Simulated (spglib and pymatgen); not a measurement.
**Hf5Si4: a form to analyse**

This cell was written in a non-standard basis with a shifted origin.

```xyz
36
Lattice="-4.9831 2.0371 13.5964 1.3183 -5.6572 13.4202 6.4451 -1.2094 2.5433" Properties=species:S:1:pos:R:3 pbc="T T T"
Hf     1.5607    -1.3222     6.4212
Hf     0.0416    -2.7855    16.4409
Hf     0.4213    -0.5423    13.7170
Hf    -1.6668    -1.0438    18.2158
Hf     0.7736    -3.3862    11.3571
Hf     3.1295    -1.5334    15.9934
Hf    -0.2572    -3.1095    19.9035
Hf     3.0984    -1.5085    12.7158
Hf     5.5924    -1.2087     3.1848
Hf    -2.4694    -3.1150    22.6786
Hf     0.3012    -4.0844    24.9512
Hf     5.2985    -1.5004     6.7050
Hf     2.7912    -3.8279    18.6737
Hf     3.5580    -4.3915    13.6635
Hf     5.2787    -3.8211     9.0198
Hf     2.5263    -4.1550    22.1931
Hf     5.0176    -4.2016    16.2972
Hf     3.0431    -1.4540     9.4389
Hf    -0.6331    -1.2907     9.1360
Hf     1.8986    -0.9650     2.9064
Si     1.0337    -0.5458    11.0361
Si     1.3106    -3.0117    14.0787
Si    -1.7926    -1.2007    20.9126
Si     4.8633    -6.0034    18.3079
Si    -1.2652    -1.1840    11.7495
Si     0.1738    -4.2640    28.0005
Si    -0.2329    -4.4624    22.2296
Si     2.0468    -1.9321    20.5608
Si     4.5301    -5.0677    20.5914
Si     1.1443    -1.3588    18.3118
Si    -1.5488    -0.8775    15.5192
Si    -0.5592     0.1354     6.7859
Si    -2.5267    -3.7893    25.3440
Si     3.5195    -3.6794    11.0688
Si     2.1984    -4.2478    16.0497
Si     0.9063    -3.2131     8.3077
```

Question: Determine the space group and list the independent atoms.

Answer: Tetragonal, point group 422, Pearson symbol tP36; the primitive cell holds 36 atoms. Sites, in one of the equivalent choices of origin:

Space group P4₁2₁2 (No. 92); a = 7.034 Å, b = 7.034 Å, c = 12.821 Å, α = 90.00°, β = 90.00°, γ = 90.00°

| atom | site | symmetry | x | y | z |
|---|---|---|---|---|---|
| Hf | 8b | 1 | 0.0008 | 0.8538 | 0.1236 |
| Hf | 8b | 1 | 0.6521 | 0.0023 | 0.2834 |
| Hf | 4a | ..2 | 0.1747 | 0.1747 | 0.0000 |
| Si | 8b | 1 | 0.3531 | 0.2958 | 0.3228 |
| Si | 8b | 1 | 0.3020 | 0.0486 | 0.1866 |

Coordinates from mp-17216 of the Materials Project (computed, not measured). Analysis: spglib and pymatgen, 0.01 Å.
